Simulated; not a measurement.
# S on Au(110): change of the work function, part 4 of 4

Wanted: Δφ(θ) for S/Au(110), starting from the shortbridge site.

Plane-wave DFT, PBE-D3(BJ), built-in PAW (the session's first sound run).

So far, work function, upper face (eV): step 2 (the clean slab) 4.99; step 3 (21 atoms, coverage 0.25 ML, cell 2x2) 5.64; step 4 (22 atoms, coverage 0.5 ML, cell 2x2) 6.07; step 5 (6 atoms, coverage 1 ML, cell 1x1) 5.90.

**7. The 0.25 ML cell at another level of theory, cutoff 420 eV, functional LDA**

This step: plane-wave DFT, LDA, built-in PAW.

System of this step: Au20S (S/Au(110)). The cell holds 21 atoms: 20 Au and 1 S. Its edges and angles: a = 8.160 Å, b = 5.770 Å, c = 25.908 Å, α = 90.0°, β = 90.0°, γ = 90.0°. Vacuum lies along c.

The geometry is kept and the functional is LDA; other changes against the main runs: no dispersion term, which doesn't act on the electrons.

The input, input.yaml:

```yaml
crystal:
  lattice:
    - [8.16, 0.0, 0.0]
    - [0.0, 5.7699913344, 0.0]
    - [0.0, 0.0, 25.9083893132]
  atoms:
    - { symbol: Au, position: [0.0, 0.0, 0.3473778277] }
    - { symbol: Au, position: [0.25, 0.25, 0.4030546904] }
    - { symbol: Au, position: [0.0, 0.0012199594, 0.4624860245] }
    - { symbol: Au, position: [0.2509785991, 0.25, 0.5189222781] }
    - { symbol: Au, position: [0.0, -0.0110653804, 0.5771580719] }
    - { symbol: Au, position: [0.0, 0.5, 0.3473778277] }
    - { symbol: Au, position: [0.25, 0.75, 0.4030546904] }
    - { symbol: Au, position: [0.0, 0.4987800406, 0.4624860245] }
    - { symbol: Au, position: [0.2461895799, 0.75, 0.5191918378] }
    - { symbol: Au, position: [0.0, 0.5110653804, 0.5771580719] }
    - { symbol: Au, position: [0.5, 0.0, 0.3473778277] }
    - { symbol: Au, position: [0.75, 0.25, 0.4030546904] }
    - { symbol: Au, position: [0.5, -0.0014000527, 0.4603424323] }
    - { symbol: Au, position: [0.7490214009, 0.25, 0.5189222781] }
    - { symbol: Au, position: [0.5, -0.0009177754, 0.5714578763] }
    - { symbol: Au, position: [0.5, 0.5, 0.3473778277] }
    - { symbol: Au, position: [0.75, 0.75, 0.4030546904] }
    - { symbol: Au, position: [0.5, 0.5014000527, 0.4603424323] }
    - { symbol: Au, position: [0.7538104201, 0.75, 0.5191918378] }
    - { symbol: Au, position: [0.5, 0.5009177754, 0.5714578763] }
    - { symbol: S, position: [0.0, 0.25, 0.6442192133] }
kpoints:
  mp_grid: { grid: [4, 5, 1] }
hamiltonian:
  xc: lda
scf:
  occupations: { method: fermi_dirac, width: 0.1 }
  convergence: { dr2_threshold: 1.0e-08 }
efield:
  axis: 3
  dipole_correction: true
  ramp_position: 0.97
  ramp_width: 0.06
output:
  write_potential: true
  write_density: true
  volumetric_format: npy
```

Launch:

```bash
dft run input.yaml --threads 4 --pin off --max-ram 12288MiB --backend cpu --events-out ev --progress --plain --runs-dir out
```

Numbers of over 12 decimals in the logs are rounded to 6 here.

Log:

```text
[...]
Crystal: 21 atoms, lattice volume = 1219.848 Å³
Basis set: ecut = 420 eV, 23911 PW (Γ)
Bands: 232, of which v1, the nominal top of the filled ones, is band 193 counted from 1 (192 counted from 0)
Symmetry: 4 space group operations
[...]
k-points: 9 of 20
[...]
SCF iter   1: F=—  HF=-258160.011007 eV  |F-HF|=—  |Δ(HF+E_count)|=         —  Δρ=5.10e-3  dr2=6.58e-1  ethr=1.77e-3  p=-0.201 e·Å  D=-2.98e-2 V/Å  ΔV_dip=0.77 eV  dr2_dipole=1.21e-1  V_vac-E_F(+/−)=5.71/4.94 eV  ⟨swp⟩=9.6  Hψ=9807  notcnv=0  defer=119
[...]
SCF iter  10: F=-258159.915373 eV  HF=-258159.915373 eV  |F-HF|=3.49e-10  |Δ(HF+E_count)|=   4.34e-8  Δρ=2.78e-7  dr2=2.00e-9  ethr=2.59e-12  p=-0.140 e·Å  D=-2.08e-2 V/Å  ΔV_dip=0.54 eV  dr2_dipole=1.91e-12  V_vac-E_F(+/−)=5.91/5.37 eV  ⟨swp⟩=20.0  Hψ=9297  notcnv=0
SCF 1 converged in 10 iterations: F = -258159.915373 eV  dr2 = 2.00e-9
[...]
SCF converged after 10 iterations
Free energy (F): -258159.915373 eV
[...]
Internal energy: -258159.688951 eV  (E = F + TS)
E sigma→0 (E₀):  -258159.802162 eV
Entropy (-TS):   -0.226422 eV (-10.782 meV/atom)
Fermi energy:    1.709022 eV
Dipole field:    D = -0.020778 V/Å  (p = -0.140073 e·Å, saw-weighted, corrected)
Work function:   Φ+ = 5.9102 eV   Φ− = 5.3719 eV
[...]
--- Band table (eV; the first three rows and the last of 9) ---
  k-point 0: bands = [... 189 lower, 1.1930, 1.3222, 1.8177, 1.8643, 2.1924, 2.2352, 2.2974, 2.3705, ... 35 higher]
  k-point 1: bands = [... 189 lower, 0.7905, 0.8356, 1.1329, 1.5359, 1.6633, 1.7286, 2.4993, 2.5011, ... 35 higher]
  k-point 2: bands = [... 189 lower, 0.7839, 0.8588, 0.9811, 1.3247, 1.5239, 1.7062, 1.9159, 2.5565, ... 35 higher]
  k-point 8: bands = [... 189 lower, 0.5091, 1.2780, 1.2837, 1.5005, 2.2448, 2.2796, 2.8155, 2.8495, ... 35 higher]
```

Wall time 2.2 min (4 threads of Arm Neoverse V2, shared host); peak memory 5.7 GiB.

The column dr2 measures how far the density is from self-consistency, as an energy; F and HF (Harris–Foulkes) agree once it is small.

Numbers from this step:

```
energy at zero smearing        : -258159.8022 eV
work function, upper face      : 5.910 eV
work function, lower face      : 5.372 eV
dipole along the normal        : -0.1401 e·Å
step between the vacuum levels : 0.5383 eV
```

The work function comes to 5.91 eV, +0.27 eV from the first level.

**8. The 0.25 ML cell at another level of theory, cutoff 500 eV, functional r2SCAN**

This step: plane-wave DFT, r2SCAN, built-in PAW.

The geometry is kept and the functional is r2SCAN; other changes against the main runs: cutoff 420 → 500 and no dispersion term, which doesn't act on the electrons.

input.yaml: that of step 7 with these lines changed.

```diff
@@ -30,3 +30,3 @@
 hamiltonian:
-  xc: lda
+  xc: r2scan
 scf:
```

Log:

```text
[...]
Crystal: 21 atoms, lattice volume = 1219.848 Å³
Basis set: ecut = 500 eV, 31027 PW (Γ), exchange–correlation on 240×180×768 points (64 copies of the dense FFT grid, shifted against one another)
Bands: 232, of which v1, the nominal top of the filled ones, is band 193 counted from 1 (192 counted from 0)
Symmetry: 4 space group operations
[...]
k-points: 9 of 20
[...]
SCF iter   1: F=—  HF=-264169.947428 eV  |F-HF|=—  |Δ(HF+E_count)|=         —  Δρ=8.09e-3  dr2=1.04e0  dr2_τ=9.21e-2  ethr=1.77e-3  p=-0.201 e·Å  D=-2.98e-2 V/Å  ΔV_dip=0.77 eV  dr2_dipole=8.79e-7  V_vac-E_F(+/−)=5.62/4.85 eV  ⟨swp⟩=9.0  Hψ=9273  notcnv=0  defer=140
[...]
SCF iter  12: F=-264169.859724 eV  HF=-264169.859724 eV  |F-HF|=1.03e-8  |Δ(HF+E_count)|=   4.71e-9  Δρ=2.26e-7  dr2=8.46e-9  dr2_τ=6.96e-11  ethr=1.00e-12  p=-0.210 e·Å  D=-3.11e-2 V/Å  ΔV_dip=0.81 eV  dr2_dipole=3.23e-9  V_vac-E_F(+/−)=5.79/4.98 eV  ⟨swp⟩=5.9  Hψ=6224  notcnv=0
SCF 1 converged in 12 iterations: F = -264169.859724 eV  dr2 = 8.46e-9
[...]
SCF converged after 12 iterations
an eigenvalue changed by more than its tolerance at an iteration that met the thresholds in force, so the SCF went on 2 times, its first undamped step at iteration 11: the last check found none over its tolerance
Free energy (F): -264169.859724 eV
[...]
Internal energy: -264169.656679 eV  (E = F + TS)
E sigma→0 (E₀):  -264169.758201 eV
Entropy (-TS):   -0.203046 eV (-9.669 meV/atom)
Fermi energy:    1.959936 eV
Dipole field:    D = -0.031144 V/Å  (p = -0.209949 e·Å, saw-weighted, corrected)
Work function:   Φ+ = 5.7890 eV   Φ− = 4.9821 eV
[...]
--- Band table (eV; the first three rows and the last of 9) ---
  k-point 0: bands = [... 189 lower, 1.4521, 1.4964, 2.0476, 2.0944, 2.5804, 2.6154, 2.6215, 2.7045, ... 35 higher]
  k-point 1: bands = [... 189 lower, 0.9374, 1.0538, 1.3647, 1.7563, 1.9709, 2.0171, 2.8206, 2.8516, ... 35 higher]
  k-point 2: bands = [... 189 lower, 0.9625, 1.0388, 1.1265, 1.4918, 1.7614, 1.9342, 2.1563, 2.8600, ... 35 higher]
  k-point 8: bands = [... 189 lower, 0.6398, 1.4634, 1.4703, 1.7118, 2.5282, 2.5654, 3.1346, 3.1778, ... 35 higher]
```

Run time: 5 min. Hardware: 4 threads; peak memory 8.7 GiB.

This step gave:

| Property | Result |
| --- | --- |
| energy at zero smearing | -264169.7582 eV |
| work function, upper face | 5.789 eV |
| work function, lower face | 4.982 eV |
| dipole along the normal | -0.2099 e·Å |
| step between the vacuum levels | 0.8069 eV |

The work function comes to 5.79 eV, +0.15 eV from the first level.

**9. The 0.25 ML cell at another level of theory, cutoff 420 eV, functional revpbe**

This step: plane-wave DFT, revPBE, built-in PAW.

The geometry is kept and the functional is revPBE; other changes against the main runs: no dispersion term, which doesn't act on the electrons.

input.yaml: that of step 8 with these lines changed.

```diff
@@ -30,3 +30,3 @@
 hamiltonian:
-  xc: r2scan
+  xc: revpbe
 scf:
```

Log:

```text
[...]
Crystal: 21 atoms, lattice volume = 1219.848 Å³
Basis set: ecut = 420 eV, 23911 PW (Γ)
Bands: 232, of which v1, the nominal top of the filled ones, is band 193 counted from 1 (192 counted from 0)
Symmetry: 4 space group operations
[...]
k-points: 9 of 20
[...]
k-point 0: bands = [... 189 lower, 1.6759, 1.7867, 2.2856, 2.3292, 2.7012, 2.7396, 2.8020, 2.8608, ... 35 higher]
  k-point 1: bands = [... 189 lower, 1.2451, 1.3180, 1.6050, 1.9975, 2.1474, 2.2158, 3.0032, 3.0147, ... 35 higher]
  k-point 2: bands = [... 189 lower, 1.2526, 1.3164, 1.4321, 1.7716, 2.0072, 2.1751, 2.3897, 3.0497, ... 35 higher]
  k-point 8: bands = [... 189 lower, 0.9598, 1.7399, 1.7428, 1.9636, 2.7390, 2.7626, 3.3080, 3.3451, ... 35 higher]
[key lines of the parts left out:]
SCF converged after 9 iterations
Free energy (F): -264088.411649 eV
Fermi energy:    2.184452 eV
Dipole field:    D = -0.028172 V/Å  (p = -0.189917 e·Å, saw-weighted, corrected)
Work function:   Φ+ = 5.5392 eV   Φ− = 4.8093 eV
```

The job ended after 2.2 min (4 threads; peak memory 5.9 GiB).

The work function comes to 5.54 eV, -0.10 eV from the first level.

**10. The series together**

Times are for 4 threads of Arm Neoverse V2, shared host. The series side by side:

| no. | functional | work function, upper face (eV) | dipole along the normal (e·Å) | time | memory (GiB) |
| --- | --- | --- | --- | --- | --- |
| 1 | lda | 5.910 | -0.1401 | 2.2 min | 5.7 |
| 2 | r2scan | 5.789 | -0.2099 | 5 min | 8.7 |
| 3 | revpbe | 5.539 | -0.1899 | 2.2 min | 5.9 |

**11. A changed input**

This step: plane-wave DFT, PBE-D3(BJ), built-in PAW, but for the change named below.

System of this step: Au(110). The cell holds 5 atoms: 5 Au. Its edges and angles: a = 4.080 Å, b = 2.885 Å, c = 23.770 Å, α = 90.0°, β = 90.0°, γ = 90.0°. Vacuum lies along c.

A run with a changed input: it repeats the earlier run at 0 ML with hamiltonian.xc from pbe to r2scan and scf.lower_state_search to light.

The input, input.yaml:

```yaml
crystal:
  lattice:
    - [4.08, 0.0, 0.0]
    - [0.0, 2.8849956672, 0.0]
    - [0.0, 0.0, 23.7699913345]
  atoms:
    - { symbol: Au, position: [0.0, 0.0, 0.3786286614] }
    - { symbol: Au, position: [0.5, 0.5, 0.4393143307] }
    - { symbol: Au, position: [0.0, 0.0, 0.5] }
    - { symbol: Au, position: [0.5, 0.5, 0.5606856693] }
    - { symbol: Au, position: [0.0, 0.0, 0.6213713386] }
kpoints:
  mp_grid: { grid: [7, 10, 1] }
hamiltonian:
  xc: r2scan
  dispersion: d3bj
scf:
  occupations: { method: fermi_dirac, width: 0.1 }
  convergence: { dr2_threshold: 1.0e-08 }
  lower_state_search: light
efield:
  axis: 3
  dipole_correction: true
  ramp_position: 0.97
  ramp_width: 0.06
relax:
  f_tol: 0.02
  max_steps: 60
  constraints: [{ sites: [0, 1] }]
output:
  write_potential: true
  write_density: true
  volumetric_format: npy
```

Log:

```text
Warning: the engine holds no damping parameters fitted to this dispersion correction and functional, so the run takes those fitted to r2scan beside the three-body term, which d3bj leaves out (hamiltonian.dispersion, under Limitations)
[...]
Crystal: 5 atoms, lattice volume = 279.791 Å³
Basis set: ecut = 500 eV, 7127 PW (Γ), exchange–correlation on 120×96×720 points (64 copies of the dense FFT grid, shifted against one another)
Bands: 57, of which v1, the nominal top of the filled ones, is band 48 counted from 1 (47 counted from 0)
Symmetry: 4 space group operations
k-points: 24 of 70
[...]
SCF iter   1: F=—  HF=-65816.866566 eV  |F-HF|=—  |Δ(HF+E_count)|=         —  Δρ=8.16e-3  dr2=2.20e-1  dr2_τ=1.72e-2  ethr=1.77e-3  p=0.000 e·Å  D=5.52e-14 V/Å  ΔV_dip=-0.00 eV  dr2_dipole=8.05e-9  V_vac-E_F(+/−)=4.94/4.94 eV  ⟨swp⟩=8.4  Hψ=5905  notcnv=0  defer=19
[...]
SCF iter   8: F=-65816.850937 eV  HF=-65816.850937 eV  |F-HF|=5.28e-9  |Δ(HF+E_count)|=   3.77e-8  Δρ=1.12e-6  dr2=1.79e-9  dr2_τ=2.35e-10  ethr=1.05e-11  p=0.000 e·Å  D=1.18e-8 V/Å  ΔV_dip=-0.00 eV  dr2_dipole=1.38e-14  V_vac-E_F(+/−)=5.04/5.04 eV  ⟨swp⟩=10.5  Hψ=9792  notcnv=0
SCF 1 converged in 8 iterations: F = -65816.850937 eV  dr2 = 1.79e-9
[...]
relax step   1: F+E_penalty+E_count = -65816.85093660 eV  Δ(F+E_penalty+E_count) = +0.000e0 eV  max|allowed force component| = 6.250e-1 eV/Å  Δτ_max = 0.0000 Å  (8 SCF iters, accepted)
[...]
SCF iter  12: F=-65816.891720 eV  HF=-65816.891720 eV  |F-HF|=1.46e-11  |Δ(HF+E_count)|=   9.43e-9  Δρ=4.94e-7  dr2=1.25e-9  dr2_τ=8.32e-11  ethr=1.05e-11  p=0.002 e·Å  D=1.15e-3 V/Å  ΔV_dip=-0.03 eV  dr2_dipole=6.17e-12  V_vac-E_F(+/−)=5.00/5.03 eV  ⟨swp⟩=8.2  Hψ=9969  notcnv=0
SCF 2 converged in 12 iterations: F = -65816.891720 eV  dr2 = 1.25e-9
[...]
relax step   2: F+E_penalty+E_count = -65816.89172001 eV  Δ(F+E_penalty+E_count) = -4.078e-2 eV  max|allowed force component| = 1.147e-1 eV/Å  Δτ_max = 0.1944 Å  (12 SCF iters, accepted)
SCF iter   1: F=—  HF=-65816.137426 eV  |F-HF|=—  |Δ(HF+E_count)|=         —  Δρ=2.31e-3  dr2=4.12e-2  dr2_τ=2.02e0  ethr=1.16e-4  p=0.002 e·Å  D=1.15e-3 V/Å  ΔV_dip=-0.03 eV  dr2_dipole=1.38e-2  V_vac-E_F(+/−)=4.95/4.98 eV  ⟨swp⟩=4.9  Hψ=4355  notcnv=0  defer=57
[...]
SCF iter  11: F=-65816.890645 eV  HF=-65816.890645 eV  |F-HF|=3.06e-10  |Δ(HF+E_count)|=   2.11e-9  Δρ=3.50e-7  dr2=7.70e-10  dr2_τ=4.42e-11  ethr=1.05e-11  p=-0.000 e·Å  D=-8.74e-5 V/Å  ΔV_dip=0.00 eV  dr2_dipole=4.57e-11  V_vac-E_F(+/−)=5.02/5.02 eV  ⟨swp⟩=8.4  Hψ=9761  notcnv=0
SCF 3 converged in 11 iterations: F = -65816.890645 eV  dr2 = 7.70e-10
relax step   3: F+E_penalty+E_count = -65816.89064462 eV  Δ(F+E_penalty+E_count) = +1.075e-3 eV  max|allowed force component| = 1.273e-1 eV/Å  Δτ_max = 0.0840 Å  (11 SCF iters, rejected (line search))
SCF iter   1: F=—  HF=-65816.574449 eV  |F-HF|=—  |Δ(HF+E_count)|=         —  Δρ=1.39e-3  dr2=1.03e-2  dr2_τ=7.12e-1  ethr=1.53e-4  p=-0.000 e·Å  D=-8.73e-5 V/Å  ΔV_dip=0.00 eV  dr2_dipole=1.40e-3  V_vac-E_F(+/−)=5.03/5.03 eV  ⟨swp⟩=4.3  Hψ=3693  notcnv=0  defer=59
[...]
SCF iter   8: F=-65816.894298 eV  HF=-65816.894298 eV  |F-HF|=2.27e-9  |Δ(HF+E_count)|=   4.27e-8  Δρ=1.30e-6  dr2=5.61e-9  dr2_τ=1.09e-9  ethr=1.05e-11  p=0.001 e·Å  D=6.72e-4 V/Å  ΔV_dip=-0.02 eV  dr2_dipole=1.79e-11  V_vac-E_F(+/−)=5.01/5.03 eV  ⟨swp⟩=8.5  Hψ=10411  notcnv=0
SCF 4 converged in 8 iterations: F = -65816.894298 eV  dr2 = 5.61e-9
relax step   4: F+E_penalty+E_count = -65816.89429836 eV  Δ(F+E_penalty+E_count) = -2.578e-3 eV  max|allowed force component| = 3.550e-3 eV/Å  Δτ_max = 0.0408 Å  (8 SCF iters, accepted)
[...]
SCF iter   1: F=—  HF=-65816.894298 eV  |F-HF|=—  |Δ(HF+E_count)|=         —  Δρ=1.30e-6  dr2=5.61e-9  dr2_τ=1.09e-9  ethr=5.91e-12  p=0.001 e·Å  D=6.72e-4 V/Å  ΔV_dip=-0.02 eV  dr2_dipole=1.79e-11  V_vac-E_F(+/−)=5.01/5.03 eV  ⟨swp⟩=1.2  Hψ=4327  notcnv=0
efield: sawtooth ramp at fractional position 0.9700 (kept from the solve that this one continues, or follows in the run), width 0.0600; the density the first Hamiltonian is built on has a dipole p = 0.001 e·Å; the dipole correction subtracts the counter field D = 6.72e-4 V/Å, which shifts the + side's vacuum level by -0.02 eV against the − side's; the planar-averaged density in the ramp window peaks in size at 1.9e-5 e/Å³
[...]
SCF iter   4: F=-65816.894298 eV  HF=-65816.894298 eV  |F-HF|=1.51e-9  |Δ(HF+E_count)|=   1.43e-9  Δρ=2.48e-7  dr2=1.39e-9  dr2_τ=1.81e-11  ethr=1.00e-12  p=0.001 e·Å  D=6.76e-4 V/Å  ΔV_dip=-0.02 eV  dr2_dipole=6.94e-11  V_vac-E_F(+/−)=5.01/5.03 eV  ⟨swp⟩=7.4  Hψ=8499  notcnv=0
SCF 5 converged in 4 iterations: F = -65816.894298 eV  dr2 = 1.39e-9
[...]
SCF converged after 4 iterations
[...]
Free energy (F): -65816.894298 eV
[...]
Internal energy: -65816.843352 eV  (E = F + TS)
E sigma→0 (E₀):  -65816.868825 eV
Entropy (-TS):   -0.050947 eV (-10.189 meV/atom)
Fermi energy:    2.676591 eV
Dipole field:    D = 0.000686 V/Å  (p = 0.001060 e·Å, saw-weighted, corrected)
Work function:   Φ+ = 5.0105 eV   Φ− = 5.0268 eV
[...]
--- Forces (eV/Å), atoms counted from 1 ---
  atom   1  Au     0.00000000     0.00000000     0.33217397
  atom   2  Au    -0.00000000     0.00000000    -0.33018157
  atom   3  Au     0.00000000    -0.00000000     0.00349215
  atom   4  Au    -0.00000000     0.00000000    -0.00190034
  atom   5  Au    -0.00000000    -0.00000000    -0.00358862
  max |Σ_I F_I| component: 4.41e-6 eV/Å
--- Band table (eV; the first three rows and the last of 24) ---
  k-point 0: bands = [... 44 lower, 0.5070, 0.6990, 0.9759, 1.2320, 3.2808, 5.5389, 6.1744, 7.6695, ... 5 higher]
  k-point 1: bands = [... 44 lower, 0.4089, 0.7079, 0.8938, 1.3442, 3.5326, 6.1500, 6.3939, 7.8600, ... 5 higher]
  k-point 2: bands = [... 44 lower, 0.3451, 0.6112, 0.9739, 1.6767, 4.2006, 6.9519, 7.6071, 8.2401, ... 5 higher]
  k-point 23: bands = [... 44 lower, 0.9067, 3.3270, 3.5358, 5.6632, 5.7238, 6.3188, 6.3978, 6.7653, ... 5 higher]
--- Relaxed structure (4 steps of the walk, 3 accepted, 0 SCFs on fresh bases) ---
  F+E_penalty+E_count = -65816.89429836 eV   max|allowed force component| = 3.550e-3 eV/Å
  atoms:
    - { symbol: Au, position: [0.0, 0.0, 0.3786286614] }
    - { symbol: Au, position: [0.5, 0.500000, 0.439314] }
    - { symbol: Au, position: [0, 0, 0.501265] }
    - { symbol: Au, position: [0.5, 0.500000, 0.567147] }
    - { symbol: Au, position: [0, 0, 0.622108] }
```

Run time: 99 s. Hardware: 4 threads; peak memory 1.3 GiB; 6.4 min of CPU time.

Relaxation path:

| step | energy less that of the first step (eV) | largest force component (eV/Å) |
| --- | --- | --- |
| 1 | 0.0000 | 0.6250 |
| 2 | -0.0408 | 0.1147 |
| 3 | -0.0397 | 0.1273 |
| 4 | -0.0434 | 0.0036 |

Relaxation step 3 was tried and not accepted.

Forces are held to the 4 operations that the run works with; a distortion that breaks them can't arise in this run.

The atoms that moved most (Å):

| atom | dx | dy | dz | length |
| --- | --- | --- | --- | --- |
| Au4 | 0.000 | 0.000 | 0.154 | 0.154 |
| Au3 | 0.000 | 0.000 | 0.030 | 0.030 |
| Au5 | 0.000 | 0.000 | 0.018 | 0.018 |

Final coordinates:

```
Au
1.0
     4.08000    0.00000    0.00000
     0.00000    2.88500    0.00000
     0.00000    0.00000   23.76999
Au
5
Direct
  0.00000 0.00000 0.37863
  0.50000 0.50000 0.43931
  0.00000 0.00000 0.50126
  0.50000 0.50000 0.56715
  0.00000 0.00000 0.62211
```

This step gave:

- energy at zero smearing: -65816.8688 eV
- work function, upper face: 5.011 eV
- dipole along the normal: 0.001060 e·Å

| quantity | this run | earlier run | difference |
| --- | --- | --- | --- |
| work function, upper face (eV) | 5.011 | 4.993 | 0.018 |
| dipole along the normal (e·Å) | 0.001060 | 6.85e-4 | 3.8e-4 |

What moves beyond 0.01 in its unit (for the dipole 0.5 % and 5e-5 e·Å): dipole along the normal (+0.000375 e·Å) and work function, upper face (+0.0178 eV).

**12. What came out**

* work function of the clean face: 4.99 eV
* work function at 0.25 ML: 5.64 eV
* work function at 0.5 ML: 6.07 eV
* work function at 1 ML: 5.90 eV
* dipole per adsorbate at 0.25 ML, positive end outwards: -0.86 D

S raises the work function of Au(110) at the lowest coverage, by 0.65 eV: the adsorbate layer has its negative end outwards. The dipole per adsorbate falls from 0.86 to 0.26 D as the layer fills. Neighbouring dipoles depolarise each other, and heights and bonding change with coverage too. At the highest coverage the adsorbates are pressed to about 2.9 Å, closer than unbonded atoms of this kind usually come, so a real layer may not reach it. The slab has 5 layers, at the tabulated experimental lattice constant, one starting site was run, and quantum-size effects of a slab this thin can reach one or two tenths of an eV.

[Logs are printed without paths, hosts, clocks, repeated set-up lines and the standing remarks that a program may print on its own settings, such as how far it seeks lower states.]

[Hosts, paths, dates, database ids (printed as entryN), source tags and the programs' standing remarks are cut or masked in the printed files.]

[Maps of the electrostatic potential energy from the program leave out the sawtooth potential of an applied field or a dipole correction, so their vacuum need not be flat; planar profiles and work functions include it.]
